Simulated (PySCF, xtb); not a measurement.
Mo(NH)(F)2(Cl)2 (Cl2F2HMoN), SMILES [NH]=[Mo]([F])([F])([Cl])[Cl], multiplicity 1.

GFN2-xTB run with xtb at its own geometry gives an orbital gap of 2.73 eV and a dipole moment of 0.34 D.

Geometry: B3LYP-D3(BJ)/def2-SVP. The multiplicity is an assumed one; other spin states were not compared. The def2 effective core potentials stand for the cores of Mo; spin–orbit coupling is left out.

**Question.** What does r2SCAN/def2-TZVP run with PySCF give? (Estimate from the structure and the level; the computed values follow.)

**Answer.** gap 2.79 eV (levels -8.26 and -5.47 eV), dipole 3.03 D.
